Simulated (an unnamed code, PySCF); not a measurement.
Reaction (SMILES): [CH2-]/C=C(\C)CC -> C/C=C(\C)[CH-]C
Each molecule is optimised on its own at B3LYP-D3(BJ)/def2-TZVP (unnamed code), one conformer each, not searched for the lowest.

Property: isomerisation energy (enthalpy at 298 K, with B3LYP-D3(BJ) rigid-rotor harmonic-oscillator terms from PySCF), in kJ/mol. Cores are frozen in the correlated levels unless marked. Spin-orbit coupling is left out. No relativistic terms. Anions need diffuse functions: aug- sets have them; def2-D sets add few; the other sets have none. CBS(X,Y): correlation extrapolated as X^-3; Hartree-Fock from the larger set. The bracket is a focal-point correction in the basis named.

| level | program | isomerisation energy (kJ/mol) |
|---|---|---|
| HF/cc-pVDZ | unnamed code | 31.0 |
| HF/aug-cc-pVTZ | unnamed code | 39.2 |
| HF/cc-pVTZ | unnamed code | 33.8 |
| BLYP-D4/def2-TZVPD | unnamed code + dftd4 | 33.6 |
| B97M-V/def2-TZVPD | unnamed code | 31.6 |
| B3LYP-D3(BJ)/def2-TZVPD | unnamed code + dftd3 | 33.4 |
| B3LYP-D4/def2-TZVPD | unnamed code + dftd4 | 33.4 |

### Question
Estimate the value at RI-MP2/CBS(aug-cc-pVTZ,aug-cc-pVQZ)+[CCSD(T)-MP2]/aug-cc-pVTZ as computed with the unnamed code.

### Answer
35.7 kJ/mol, so B3LYP-D4/def2-TZVPD differs from it by -2.3 kJ/mol.
